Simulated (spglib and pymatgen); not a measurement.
## Sr₂BN₂Cl structure problem

Space group Pnma (No. 62); a = 12.540 Å, b = 4.203 Å, c = 9.281 Å, α = β = γ = 90.00°

```csv
atom,site,symmetry,x,y,z
Sr,4c,.m.,0.0879,0.2500,0.6165
Sr,4c,.m.,0.1709,0.2500,0.0598
B,4c,.m.,0.1663,0.7500,0.3281
N,4c,.m.,0.2145,0.7500,0.1988
N,4c,.m.,0.1226,0.7500,0.4619
Cl,4c,.m.,0.4383,0.2500,0.3551
```

Problem. Which lines does a powder of this crystal give with Cu Kα radiation (λ = 1.54184 Å)?

Solution. Simulated powder pattern, Cu Kα, λ = 1.54184 Å (kinematic, ideal powder, no thermal factors, no anomalous dispersion; the 30 strongest lines at most, above 1 %, up to 2θ = 90°):

```
2θ (°)  d (Å)  I/Imax (%)    hkl
------  -----  ----------  -----
17.07   5.195         7.7  (201)
19.13   4.640          13  (002)
20.41   4.352          41  (102)
23.34   3.811          14  (301)
24.31   3.662          12  (111)
25.51   3.491          33  (210)
28.47   3.135          13  (400)
29.55   3.023         100  (112)
30.09   2.970          35  (401)
31.69   2.823          25  (311)
32.08   2.790          17  (212)
35.95   2.498          10  (312)
36.78   2.444          19  (113)
37.13   2.421          18  (501)
38.90   2.315          12  (213)
39.50   2.282         7.2  (104)
40.99   2.202          19  (403)
42.23   2.140          11  (313)
43.04   2.102          26  (020)
43.12   2.098          26  (511)
48.08   1.893         9.1  (122)
49.92   1.827          12  (314)
51.33   1.780         9.8  (205)
53.41   1.716          12  (421)
56.73   1.623         8.7  (711)
57.56   1.601          14  (613)
58.12   1.587         9.0  (521)
60.94   1.520          12  (423)
69.17   1.358         7.7  (225)
70.62   1.334         7.3  (132)
```

Structure: Materials Project mp-23131, relaxed with DFT. By spglib and pymatgen, symprec 0.01 Å.
